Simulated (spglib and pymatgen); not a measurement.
Simulated powder pattern, Fe Kα, λ = 1.93735 Å (kinematic, ideal powder, no thermal factors, no anomalous dispersion; the 14 strongest lines at most, above 1 %, up to 2θ = 90°):

```
2θ (°)  I/Imax (%)
------  ----------
21.98           28
29.60           61
38.17           43
39.36           30
39.42           47
39.92           48
41.13           55
45.94           37
49.74           28
50.33          100
53.19           67
53.95           58
63.14           54
69.06           60
```

Q: Which structure gives this pattern?
A. ScB4Os3, Cmcm (No. 63), a = 2.9601 Å, b = 11.8516 Å, c = 9.8702 Å, α = β = γ = 90.00°
B. Sc3OsC4, C2/m (No. 12), a = 12.8223 Å, b = 4.4779 Å, c = 6.7033 Å, α = γ = 90.00°, β = 105.18°
C. Sc2BC2, I4/mmm (No. 139), a = b = 3.3402 Å, c = 10.6694 Å, α = β = γ = 90.00°
D. ScB2Ir3, P6/mmm (No. 191), a = b = 5.4297 Å, c = 3.0440 Å, α = β = 90.00°, γ = 120.00°

A: A, ScB4Os3, Cmcm (No. 63), a = 2.9601 Å, b = 11.8516 Å, c = 9.8702 Å, α = β = γ = 90.00°

Other candidates: Sc3OsC4, DFT-relaxed, Materials Project mp-867215; ScB2Ir3, DFT-relaxed, Materials Project mp-1077776; Sc2BC2, DFT-relaxed, Materials Project mp-10343.

Structure: Materials Project mp-10504, relaxed with DFT. Worked out with spglib and pymatgen to 0.01 Å.
